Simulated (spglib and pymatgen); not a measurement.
## SmSbIr: one structure

Space group Pnma (No. 62); a = 7.3259 Å, b = 4.5487 Å, c = 7.9200 Å, α = β = γ = 90.00°

```tsv
atom	site	symmetry	x	y	z
Sm	4c	.m.	0.0144	0.2500	0.8075
Sb	4c	.m.	0.1768	0.2500	0.4122
Ir	4c	.m.	0.2963	0.2500	0.0895
```

Which reflections appear in the electron diffraction pattern down [100]?

one of each Friedel pair, out to 0.91 1/Å (kinematic intensities, thin crystal, no double diffraction; above 0.5 % of the strongest):

```tsv
hkl	g (1/Å)	d (Å)	I (%)
013	0.438	2.283	67
0 1 -3	0.438	2.283	67
020	0.440	2.274	100
004	0.505	1.980	10
015	0.668	1.496	4.4
0 1 -5	0.668	1.496	4.4
024	0.670	1.493	6.1
0 2 -4	0.670	1.493	6.1
006	0.758	1.320	7.5
033	0.761	1.315	24
0 3 -3	0.761	1.315	24
026	0.876	1.142	5.5
0 2 -6	0.876	1.142	5.5
040	0.879	1.137	26
017	0.911	1.098	13
0 1 -7	0.911	1.098	13
```

Structure: Materials Project mp-11160, relaxed with DFT. (spglib and pymatgen; tolerance 0.01 Å.)
